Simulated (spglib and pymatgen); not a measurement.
Hf3Si2 in P4/mbm

Space group P4/mbm (No. 127); a = b = 6.9898 Å, c = 3.6633 Å, α = β = γ = 90.00°

```tsv
atom	site	symmetry	x	y	z
Hf	4h	m.2m	0.3268	0.1732	0.5000
Hf	2a	4/m..	0.0000	0.0000	0.0000
Si	4g	m.2m	0.1236	0.3764	0.0000
```

The cell is strained by +2 % along [111]; perpendicular directions and fractional coordinates are kept.

Which space group has the crystal after this change?

Monoclinic, point group 2/m (order 4, from 16), Pearson symbol mS20. (No energy is implied.) Sites in one of the equivalent settings:

Space group C2/m (No. 12); a = 10.059 Å, b = 9.885 Å, c = 3.672 Å, α = γ = 90.00°, β = 90.74°

```tsv
atom	site	symmetry	x	y	z
Hf	4h	2	0.5000	0.1732	0.5000
Hf	4i	m	0.3268	0.5000	0.5000
Hf	4e	-1	0.2500	0.2500	0.0000
Si	4i	m	0.3764	0.0000	0.0000
Si	4g	2	0.0000	0.1236	0.0000
```

Coordinates from mp-2105 of the Materials Project (computed, not measured). Analysis: spglib and pymatgen, 0.01 Å.
